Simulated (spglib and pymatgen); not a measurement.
# Nb$_{3}$Al: one structure

This cell was written in a non-standard basis with a shifted origin.

```xyz
8
Lattice="5.2073 5.2073 -5.2073 -5.2073 0.0000 5.2073 0.0000 0.0000 5.2073" Properties=species:S:1:pos:R:3 pbc="T T T"
Al    -1.2475     1.7896     1.3119
Al     1.3562     4.3933    -1.2918
Nb     3.9599     4.3933    -2.5936
Nb     0.0544     1.7896     3.9155
Nb    -2.5493     1.7896     3.9155
Nb     1.3562     3.0914     1.3119
Nb     3.9599     4.3933     0.0101
Nb    -3.8511     0.4878     6.5192
```

Question: Determine the space group and list the independent atoms.

Answer: Cubic, point group m-3m, Pearson symbol cP8, A15 (Cr3Si type) structure; the primitive cell holds 8 atoms. Sites, in one of the equivalent choices of origin:

Space group Pm-3n (No. 223); a = b = c = 5.207 Å, α = β = γ = 90.00°

| atom | site | symmetry | x | y | z |
|---|---|---|---|---|---|
| Al | 2a | m-3. | 0.0000 | 0.0000 | 0.0000 |
| Nb | 6c | -4m.2 | 0.0000 | 0.5000 | 0.2500 |

Coordinates from mp-796 of the Materials Project (computed, not measured). Analysis: spglib and pymatgen, 0.01 Å.
